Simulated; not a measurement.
Bond length: PBE against B3LYP (VWN5) for 12 species with C–H bonds (Å; each level at its own relaxed geometries; where no basis is named, def2-TZVP; DFT functionals carry a dispersion term only where D3 is named).

```
species                                                                        quantity    PBE  B3LYP (VWN5)  PBE − B3LYP (VWN5)
------------------------------------------------------------------------  -------------  -----  ------------  ------------------
CH6AlN (SMILES [CH3][AlH][NH2]), singlet                                  mean C–H bond  1.101         1.094              +0.007
CH6Cl2Si2 (SMILES C[Si]([SiH3])(Cl)Cl), singlet                           mean C–H bond  1.099         1.092              +0.007
C2H4Ge2, [CH3][Ge]1=[Ge]=[CH]1 (Cs), singlet                              mean C–H bond  1.096         1.088              +0.008
C3H7Al (SMILES C=[CH][AlH][CH3]), singlet                                 mean C–H bond  1.099         1.091              +0.008
C2H6AlN, C=C[NH][AlH2] (Cs), singlet                                      mean C–H bond  1.092         1.084              +0.008
C2H8Ge2 (SMILES C=[CH][GeH2][GeH3]), singlet                              mean C–H bond  1.094         1.086              +0.008
C2H6GaN (SMILES [H]/N=[CH]\[GaH][CH3]), singlet                           mean C–H bond  1.101         1.093              +0.008
C2H8OSi (SMILES CO[SiH2]C), singlet                                       mean C–H bond  1.101         1.093              +0.008
C2H6Al2 (SMILES C=[C]([AlH2])[AlH2]), singlet                             mean C–H bond  1.102         1.093              +0.009
C2H4AlN, bonds 2 Al–C, 1 Al–H, 1 Al–N, 1 C–C, 3 C–H, 1 C–N (Cs), singlet  mean C–H bond  1.105         1.096              +0.009
C2H6OSi2 (SMILES C1=C[SiH2][SiH2]O1), singlet                             mean C–H bond  1.093         1.084              +0.009
AlH3(NMe3), singlet                                                       mean C–H bond  1.099         1.091              +0.009
```

Over these rows PBE lies above B3LYP (VWN5) in 12 and below it in 0. Mean signed difference +0.008 Å (median +0.008), mean absolute 0.008 Å. Range: +0.007 (CH6AlN (SMILES [CH3][AlH][NH2]), singlet) to +0.009 (C2H6Al2 (SMILES C=[C]([AlH2])[AlH2]), singlet); nearest: CH6AlN (SMILES [CH3][AlH][NH2]), singlet; CH6Cl2Si2 (SMILES C[Si]([SiH3])(Cl)Cl), singlet.

B3LYP (VWN5) is itself an approximate functional, so these are differences between two approximations. How the rows were picked: each rests on the lowest structure that B3LYP (VWN5) found for a species, here main-group singlets alone whose bonds of this kind lie within 0.06 Å of each other, and only if it has the bonds drawn (isomer and cluster sets apart). 64 such values of this class stand on points that pass the checks (modes over 15 cm⁻¹, clear bonding, no singlet with degenerate open orbitals and, where defined, T1 under 0.022 for singlets or 0.03 for open shells and <S²> within 0.1 of the pure value); species with a large T1 in CCSD(T) are not taken. For 62 of them PBE reaches like points (same bonds, angles within 12°, torsions within 30°, angle sums at three-coordinate atoms within 8°) that pass too; the other 2 are left out, so the spread may be understated. These 12, one a species, are a random draw from those not tabulated elsewhere. Differences are taken before rounding.

C3H7Al (SMILES C=[CH][AlH][CH3]), singlet, C2H6Al2 (SMILES C=[C]([AlH2])[AlH2]), singlet, C2H6GaN (SMILES [H]/N=[CH]\[GaH][CH3]), singlet: The multiplicity was held at 1; other spin states were not compared, and one may lie lower.
